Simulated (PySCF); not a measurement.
A run for PySCF: R-B3LYP/6-31G* on CH4BBrO (SMILES COBBr), a point of a torsion scan.

```python
from pyscf import gto, scf, dft, mp
from pyscf.data.elements import chemcore

mol = gto.M(
    atom='''
    C    -1.16232264   -0.01208447    0.11906625
    O     0.05608764   -0.32350408   -0.51704272
    B     1.27896107   -0.10531852   -0.10689731
    Br    1.68400652    0.73526223    1.54681985
    H    -1.00729932    0.47881878    1.08401817
    H    -1.71735871   -0.94040855    0.26536547
    H    -1.73198412    0.64602495   -0.53943274
    H     2.15754815   -0.44883642   -0.79960588
    ''',
    basis='6-31g*',
    cart=True,
    charge=0, spin=0, verbose=3, max_memory=1800)
mf = dft.RKS(mol, xc='b3lyp')
mf.conv_tol = 1e-8
mf.max_cycle = 100
mf.kernel()
if not mf.converged:
    mf = mf.newton().run(mf.mo_coeff, mf.mo_occ)
```

The log:

```
converged SCF energy = -2714.54372589785
```

The run converged.

Cost: very roughly 30 core-seconds.
